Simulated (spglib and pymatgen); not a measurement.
Space group Pnma (No. 62); a = 9.7120 Å, b = 3.1948 Å, c = 11.3199 Å, α = 90.00°, β = 90.00°, γ = 90.00°

```tsv
atom	site	symmetry	x	y	z
Sr	4c	.m.	0.2452	0.7500	0.3466
Sc	4c	.m.	0.0703	0.7500	0.1101
Sc	4c	.m.	0.4216	0.2500	0.1063
O	4c	.m.	0.0210	0.2500	0.7168
O	4c	.m.	0.4258	0.2500	0.4261
O	4c	.m.	0.1169	0.2500	0.4798
O	4c	.m.	0.2081	0.2500	0.1601
```

**Question.** How many optical modes are there at Γ, of which symmetry, and which show in IR and Raman spectra?

**Answer.** Point group mmm, 28 atoms in the primitive cell, 84 modes. Γ = 14Ag + 7B1g + 14B2g + 7B3g + 7Au + 14B1u + 7B2u + 14B3u. Acoustic: B1u + B2u + B3u. IR active: 13B1u + 6B2u + 13B3u. Raman active: 14Ag + 7B1g + 14B2g + 7B3g. Silent: 7Au. (Labels as in phonopy's character tables, standard setting.)

The structure is the DFT-relaxed one (GGA, GGA+U or r2SCAN) of Materials Project entry mp-770771. Worked out with spglib and pymatgen to 0.01 Å.
